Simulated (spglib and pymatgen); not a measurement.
Simulated powder pattern, Co Kα, λ = 1.79026 Å (kinematic, ideal powder, no thermal factors, no anomalous dispersion; the 14 strongest lines at most, above 1 %, up to 2θ = 90°):

```
2θ (°)  I/Imax (%)
------  ----------
13.33          100
25.11           35
26.01           47
28.53           52
32.34           44
37.09           27
38.37           17
45.32           77
51.54           28
53.49           13
55.36           20
59.97           14
62.17           14
79.00           14
```

To which candidate does the pattern belong?
A) HgI2, Cmc2₁ (No. 36), a = 4.9659 Å, b = 7.4534 Å, c = 13.9967 Å, α = β = γ = 90.00°
B) Au2S, Pn-3m, origin choice 1 (No. 224), a = b = c = 5.2740 Å, α = β = γ = 90.00°
C) PbI2, P6₃mc (No. 186), a = b = 4.6178 Å, c = 14.5512 Å, α = β = 90.00°, γ = 120.00°
D) AuI2, P4₂/mmc (No. 131), a = b = 4.1176 Å, c = 15.4241 Å, α = β = γ = 90.00°

D, AuI2, P4₂/mmc (No. 131), a = b = 4.1176 Å, c = 15.4241 Å, α = β = γ = 90.00°

Other candidates: Au2S, DFT-relaxed, Materials Project mp-947; PbI2, DFT-relaxed, Materials Project mp-567503; HgI2, DFT-relaxed, Materials Project mp-23173.

Coordinates from mp-1214760 of the Materials Project (computed, not measured). Analysis: spglib and pymatgen, 0.01 Å.
